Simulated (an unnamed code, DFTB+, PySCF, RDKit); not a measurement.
Reaction (SMILES): C1C2(CC2)C1 -> C/C=C\C=C

Wanted: isomerisation energy (electronic), in kcal/mol. Set-up: 6-311+G** with 5d; non-relativistic; 6-31G* and kin with 6d, 5d where marked; SCC-DFTB with the Slater-Koster set that CP2K ships; no spin-orbit coupling; frozen cores in correlated levels; no dispersion term unless named. Ab initio and DFT and DFTB rows: single points at B3LYP-D3(BJ) geometries (unnamed code). Force-field rows are steric energies at their own minima; these count from a zero that differs with the bonding, so a difference between isomers is a use outside their ground. The Hartree-Fock reference of C=C/C=C\C is unstable towards a lower, spin-broken solution.

| level | program | isomerisation energy (electronic) (kcal/mol) |
|---|---|---|
| UFF steric energy | RDKit | -558.9 |
| SCC-DFTB | DFTB+ | -36.5 |
| HF/STO-3G | unnamed code | 1.8 |
| SVWN5/6-31G* | unnamed code | -11.6 |
| PBE/6-311+G** | unnamed code | -20.0 |
| BP86/6-31G* (5d) | PySCF | -20.1 |
| B3LYP/6-31G* | unnamed code | -24.0 |
| B3LYP/6-31+G* | unnamed code | -25.3 |
| B3LYP/6-31G** | unnamed code | -24.2 |
| B3LYP/def2-SVP | unnamed code | -23.0 |
| B3LYP/6-311+G** | unnamed code | -27.0 |
| M06-2X/6-31G* (5d) | PySCF | -13.9 |
| M06-2X/6-311+G** | PySCF | -16.5 |
| B3PW91/6-31G* (5d) | PySCF | -16.5 |
| r2SCAN-D4/def2-TZVPD | unnamed code + dftd4 | -20.7 |
| M06-2X/def2-TZVPD | PySCF | -16.5 |
| B2PLYP-D3(BJ)/def2-TZVPD | unnamed code + dftd3 | -25.4 |

No value to compare with is used here. The 14 habitual levels span -558.9 (UFF steric energy) to 1.8 kcal/mol (HF/STO-3G); M06-2X/def2-TZVPD gives -16.5.

The levels are drawn from those run, B3LYP/6-31G* more often than the rest, none by its result; left out are runs that failed, that the program found above a lower state of the same kind, or whose <S^2> lies over 0.5 above the pure value.
